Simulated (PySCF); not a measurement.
Gas-phase reaction: 2 GeO + HF + H2 ⇌ GeH3F + GeO2

Computed with PySCF and rigid-rotor harmonic-oscillator thermochemistry at 1 bar. † marks an energy on the PBE0/def2-TZVP geometry and frequencies; other levels use their own. CCSD(T) freezes the core. 6-31G* has spherical d functions here. All species are closed-shell singlets. B3LYP is the form with VWN-RPA correlation. Ge: all electrons, no relativistic terms. GeO2: computed as isolated molecules; such fragments, hydroxides, amides, oligomers or adducts are transient or little studied in the gas. CCSD(T) isn't extrapolated to the basis-set limit; its ΔH°(298 K) is 21.0 kJ in def2-SVP and -0.3 kJ in def2-TZVPP. The harmonic model lacks anharmonicity and excited electronic states, which grow with temperature; levels with a mode under 35 cm⁻¹ are left out. Warning, large T1 diagnostic: GeO, GeO2 (CCSD(T)/def2-SVP†).

```tsv
level	ΔE electronic, kJ	ΔH°(298 K), kJ	ΔS°(298 K), J/K	ΔG°(600 K), kJ
B3LYP/6-31G*	11	17	-253	170
CCSD(T)/def2-SVP†	15	21	-255	175
HF/def2-TZVP†	-25	-19	-255	136
PBE0/def2-TZVP	-28	-22	-255	132
ωB97M-V/def2-TZVP†	2	8	-255	162
```
ΔH° is lowest at PBE0/def2-TZVP and highest at CCSD(T)/def2-SVP†. No reference value is set beside these.
